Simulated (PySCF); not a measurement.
Gas-phase reaction: PO + 2 H₂O ⇌ HPO₃ + 3 H

Method: PySCF energies plus ideal-gas RRHO corrections (1 bar). † marks an energy on the PBE0/def2-TZVP geometry and frequencies; other levels use their own. MP2 and CCSD(T) freeze the core. 6-31G* has spherical d functions here. Open shells (unrestricted): PO (multiplicity 2), H (multiplicity 2); the rest are closed-shell singlets. Spin-orbit splitting is ignored; it lowers the true energy and changes the entropy of PO. B3LYP is the form with VWN-RPA correlation. HPO₃: computed as isolated molecules; such fragments, hydroxides, amides, oligomers or adducts are transient or little studied in the gas. MP2 isn't extrapolated to the basis-set limit. CCSD(T) isn't extrapolated to the basis-set limit.

```json
[
 {"level": "B3LYP/6-31G*", "ΔH°(298 K), kJ": "(withheld)"},
 {"level": "CCSD(T)/def2-SVP†", "ΔH°(298 K), kJ": "498"},
 {"level": "M06-2X/def2-TZVP†", "ΔH°(298 K), kJ": "433"},
 {"level": "MP2/def2-SVP†", "ΔH°(298 K), kJ": "(withheld)"},
 {"level": "MP2/def2-TZVPP†", "ΔH°(298 K), kJ": "409"},
 {"level": "PBE/def2-TZVP†", "ΔH°(298 K), kJ": "416"},
 {"level": "PBE0/def2-SVP†", "ΔH°(298 K), kJ": "(withheld)"},
 {"level": "PBE0/def2-TZVP", "ΔH°(298 K), kJ": "(withheld)"},
 {"level": "ωB97M-V/def2-TZVP†", "ΔH°(298 K), kJ": "437"},
 {"level": "ωB97X-V/def2-TZVP†", "ΔH°(298 K), kJ": "427"}
]
```

Question: Some entries are withheld; supply them.

Answer: 
- B3LYP/6-31G*, ΔH°(298 K), kJ: 462
- MP2/def2-SVP†, ΔH°(298 K), kJ: 440
- PBE0/def2-SVP†, ΔH°(298 K), kJ: 456
- PBE0/def2-TZVP, ΔH°(298 K), kJ: 418
